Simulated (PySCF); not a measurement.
Gas-phase reaction: 2 GaH + 3 C₂H₄ + 4 H ⇌ 2 Ga(CH₃)₃

Method: PySCF energies plus ideal-gas RRHO corrections (1 bar). † marks an energy on the PBE0/def2-TZVP geometry and frequencies; other levels use their own. 6-31G* has spherical d functions here. Open shells (unrestricted): H (multiplicity 2); the rest are closed-shell singlets. B3LYP is the form with VWN-RPA correlation. Ga: all electrons, no relativistic terms. GaH: computed as isolated molecules; such fragments, hydroxides, amides, oligomers or adducts are transient or little studied in the gas.

```json
[
 {"level": "B3LYP/def2-TZVP†", "ΔH°(298 K), kJ": "___"},
 {"level": "BLYP/def2-TZVP†", "ΔH°(298 K), kJ": "-1340"},
 {"level": "HF/6-31G*", "ΔH°(298 K), kJ": "-1178"},
 {"level": "HF/def2-TZVP†", "ΔH°(298 K), kJ": "-1156"},
 {"level": "PBE0/def2-QZVP†", "ΔH°(298 K), kJ": "___"},
 {"level": "PBE0/def2-TZVP", "ΔH°(298 K), kJ": "-1492"},
 {"level": "LDA/def2-TZVP†", "ΔH°(298 K), kJ": "___"}
]
```

Question: Complete the blanks.

Answer: 
- B3LYP/def2-TZVP†, ΔH°(298 K), kJ: -1409
- PBE0/def2-QZVP†, ΔH°(298 K), kJ: -1497
- LDA/def2-TZVP†, ΔH°(298 K), kJ: -1694
